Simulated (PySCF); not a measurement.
Gas-phase reaction: (H2SiO)3 = 3 SiH + 3 OH

Energies from PySCF, thermal terms from the rigid-rotor harmonic-oscillator model, ideal gas at 1 bar. † marks an energy on the PBE0/def2-TZVP geometry and frequencies; other levels use their own. MP2 and CCSD(T) freeze the core. 6-31G* has spherical d functions here. Open shells (unrestricted): SiH (multiplicity 2, electronic degeneracy 4), OH (multiplicity 2, electronic degeneracy 4); the rest are closed-shell singlets. Spin-orbit splitting is ignored; it lowers the true energy and changes the entropy of SiH, OH. B3LYP is the form with VWN-RPA correlation. (H2SiO)3: computed as isolated molecules; such fragments, hydroxides, amides, oligomers or adducts are transient or little studied in the gas. MP2 isn't extrapolated to the basis-set limit; its ΔH°(298 K) is 2362.1 kJ in def2-SVP and 2520.3 kJ in def2-TZVPP. CCSD(T) isn't extrapolated to the basis-set limit. The harmonic model lacks anharmonicity and excited electronic states, which grow with temperature; levels with a mode under 35 cm⁻¹ are left out. Soft modes under 120 cm⁻¹ make the harmonic entropy rough for (H2SiO)3.

ΔH° and ΔS° at 298 K: B3LYP/6-31G* 2271 kJ, 791 J/K; B3LYP/def2-TZVP† 2314 kJ, 796 J/K; CCSD(T)/def2-SVP† 2216 kJ, 796 J/K; M06-2X/def2-TZVP† 2460 kJ, 796 J/K; MP2/def2-SVP† 2362 kJ, 796 J/K; MP2/def2-TZVPP† 2520 kJ, 796 J/K.

Task: With the heat capacities included, give log10 K (1 bar) at 1000, 1400, 1800, 2000, 2500 K from B3LYP/6-31G*, B3LYP/def2-TZVP†, CCSD(T)/def2-SVP†, M06-2X/def2-TZVP†, MP2/def2-SVP†, MP2/def2-TZVPP†.

Result: 
```csv
T (K),B3LYP/6-31G*,B3LYP/def2-TZVP†,CCSD(T)/def2-SVP†,M06-2X/def2-TZVP†,MP2/def2-SVP†,MP2/def2-TZVPP†
1000,-77.1,-79.1,-74.0,-86.7,-81.6,-89.8
1400,-43.4,-44.8,-41.2,-50.2,-46.6,-52.5
1800,-24.9,-26.0,-23.1,-30.2,-27.4,-32.0
2000,-18.5,-19.4,-16.9,-23.2,-20.7,-24.8
2500,-7.1,-7.7,-5.7,-10.8,-8.8,-12.1
```
